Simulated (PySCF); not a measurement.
Input for PySCF: R-BP86/6-31G* on C2H2 (SMILES [C]=C), a point of a bond scan (R = 1.631 Å).

```python
from pyscf import gto, scf, dft, mp
from pyscf.data.elements import chemcore

mol = gto.M(
    atom='''
    C    -0.43460283    0.06538918    0.17880893
    C     0.74775427   -0.11250512   -0.30764904
    H    -0.68499976    1.15654061    1.36501028
    H    -1.27737453   -0.51012788   -0.19656920
    ''',
    basis='6-31g*',
    cart=True,
    charge=0, spin=0, verbose=3, max_memory=1800)
mf = dft.RKS(mol, xc='b88,p86')
mf.conv_tol = 1e-8
mf.max_cycle = 100
mf.kernel()
if not mf.converged:
    mf = mf.newton().run(mf.mo_coeff, mf.mo_occ)
```

It printed:

```
converged SCF energy = -77.180254625223
```

The calculation finished and met its thresholds.

Cost: around 1.0 core-seconds (rough).
